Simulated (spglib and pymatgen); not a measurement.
Space group F-43m (No. 216); a = 5.976 Å, b = 5.976 Å, c = 5.976 Å, α = 90.00°, β = 90.00°, γ = 90.00°

```csv
atom,site,symmetry,x,y,z
Be,4c,-43m,0.2500,0.2500,0.2500
Be,16e,.3m,0.6246,0.6246,0.6246
Pd,4a,-43m,0.0000,0.0000,0.0000
```

List all atoms of the conventional cell.

24 atoms, in fractional coordinates:

```
atom       x       y       z
----  ------  ------  ------
Be    0.2500  0.2500  0.2500
Be    0.2500  0.7500  0.7500
Be    0.7500  0.2500  0.7500
Be    0.7500  0.7500  0.2500
Be    0.1246  0.1246  0.6246
Be    0.1246  0.3754  0.8754
Be    0.1246  0.6246  0.1246
Be    0.1246  0.8754  0.3754
Be    0.3754  0.1246  0.8754
Be    0.3754  0.3754  0.6246
Be    0.3754  0.6246  0.3754
Be    0.3754  0.8754  0.1246
Be    0.6246  0.1246  0.1246
Be    0.6246  0.3754  0.3754
Be    0.6246  0.6246  0.6246
Be    0.6246  0.8754  0.8754
Be    0.8754  0.1246  0.3754
Be    0.8754  0.3754  0.1246
Be    0.8754  0.6246  0.8754
Be    0.8754  0.8754  0.6246
Pd    0.0000  0.0000  0.0000
Pd    0.0000  0.5000  0.5000
Pd    0.5000  0.0000  0.5000
Pd    0.5000  0.5000  0.0000
```

The structure is the DFT-relaxed one (GGA, GGA+U or r2SCAN) of Materials Project entry mp-650. Analysis: spglib and pymatgen, 0.01 Å.
